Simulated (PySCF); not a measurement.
Gas-phase reaction: GaH3 = GaH + H2

Computed with PySCF (xtb for GFN2) and rigid-rotor harmonic-oscillator thermochemistry at 1 bar. † marks an energy on the PBE0/def2-TZVP geometry and frequencies; other levels use their own. All species are closed-shell singlets. Ga: all electrons, no relativistic terms. GaH3, GaH: computed as isolated molecules; such fragments, hydroxides, amides, oligomers or adducts are transient or little studied in the gas.

HF/def2-TZVP† gives ΔH°(298 K) = 76 kJ.

What do BLYP/def2-TZVP†, GFN2-xTB, LDA/def2-TZVP† give?

BLYP/def2-TZVP†: 45 kJ; GFN2-xTB: 35 kJ; LDA/def2-TZVP†: 107 kJ. For scale, ΔH°(298 K) is 76 kJ at this level, 76 kJ at ωB97M-V/def2-TZVP†, and runs from 35 to 107 kJ over the 20 levels computed.
